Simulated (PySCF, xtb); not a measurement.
Mg(GeH3)(OSiH3) (GeH6MgOSi), SMILES [SiH3][O][Mg][GeH3].

GFN2-xTB in xtb 6.7.1 at its own geometry gives an orbital gap of 3.10 eV and a dipole moment of 3.60 D.

Geometry: B3LYP-D3(BJ)/def2-SVP. The structure was generated by enumeration; whether it is a known compound was not checked. The values are those of a single conformer.

Q: What does PySCF with CAM-B3LYP/def2-TZVP give? (Estimate from the structure and the level; the computed values follow.)

A: gap 8.18 eV (levels -8.72 and -0.54 eV), dipole 0.91 D.
